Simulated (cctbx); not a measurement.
## Absolute structure of Sm4Al4FeSn4

Space group Pmm2 (no. 25), a = 4.3110 Å, b = 4.3470 Å, c = 15.9210 Å, α = 90.00°, β = 90.00°, γ = 90.00°.

| atom | mult. | x | y | z | Ueq (Å²) |
| --- | --- | --- | --- | --- | --- |
| Sm1 | 1 | 1/2 | 0 | 0.9003 | 0.0118 |
| Sm2 | 1 | 1/2 | 1/2 | 0.3991 | 0.0154 |
| Sm3 | 1 | 0 | 1/2 | 0.6042 | 0.0139 |
| Sm4 | 1 | 0 | 0 | 0.0998 | 0.0113 |
| Sn1 | 1 | 1/2 | 1/2 | 0.7564 | 0.0137 |
| Sn2 | 1 | 0 | 1/2 | 0.2419 | 0.0153 |
| Sn3 | 1 | 1/2 | 0 | 0.5679 | 0.0125 |
| Sn4 | 1 | 0 | 0 | 0.4555 | 0.0138 |
| Fe1 | 1 | 0 | 0 | 0.3044 | 0.0199 |
| Al1 | 1 | 1/2 | 0 | 0.2393 | 0.0251 |
| Al2 | 1 | 0 | 0 | 0.7484 | 0.0216 |
| Al3 | 1 | 1/2 | 1/2 | 0.0642 | 0.0217 |
| Al4 | 1 | 0 | 1/2 | 0.9384 | 0.0269 |

This is a model crystal, built by substitution and not relaxed, with assumed displacement parameters.

Data sets are simulated with cctbx and refined with Bijvoet mates kept apart; Flack x is then fitted as the share of an inverted twin with the atoms fixed, Hooft y from the Bijvoet differences. The group is acentric but holds improper operations, so there is an absolute structure (orientation) and no hand.

Untwinned crystal. What Flack and Hooft values should come out?

```csv
λ (Å),extinction (unmodelled),d min (Å),top counts,error (%),model,R1,Flack x,s.u.,Hooft y,s.u.,pairs
0.71073,0.1,0.77,5000,4,as given,0.0427,0.02,0.09,0.011,0.093,418
0.71073,0.1,0.77,5000,4,inverted,0.0459,0.96,0.11,0.966,0.110,418
1.54184,0.1,0.83,40000,2,as given,0.0116,0.001,0.003,0.006,0.004,339
```

With Mo Kα, x is within 3 s.u. of 0, so the absolute structure is right, though an s.u. above 0.04 can't exclude a small twin share. With Cu Kα, x is within 3 s.u. of 0, so the absolute structure is right. Inverting the model turns x into about 1 − x.

A further crystal gives:

| λ (Å) | extinction (unmodelled) | d min (Å) | top counts | error (%) | model | R1 | Flack x | s.u. | Hooft y | s.u. | pairs |
| --- | --- | --- | --- | --- | --- | --- | --- | --- | --- | --- | --- |
| 0.4959 | 0.3 | 0.8 | 20000 | 6 | as given | 0.0224 | 0.31 | 0.06 | 0.341 | 0.061 | 376 |

**Question.** What is it?

It was simulated as an inversion twin with a fraction 0.3 of the inverted domain. Flack x is over 3 s.u. from both 0 and 1 and reads that fraction.

Measured cost of this study's runs, whether or not they are used above (cctbx, Sm4Al4FeSn4), all on 1 thread of Arm Neoverse V2, shared host:

| run | runs | wall time |
| --- | --- | --- |
| simulated reflections | 3 | 0.22 to 0.24 s each |
| refinement | 3 | 0.49 to 0.54 s each |
| refinement (altered settings) | 1 | 0.49 s |

[Logs are printed without paths, hosts, clocks, repeated set-up lines and the standing remarks that a program may print on its own settings, such as how far it seeks lower states.]
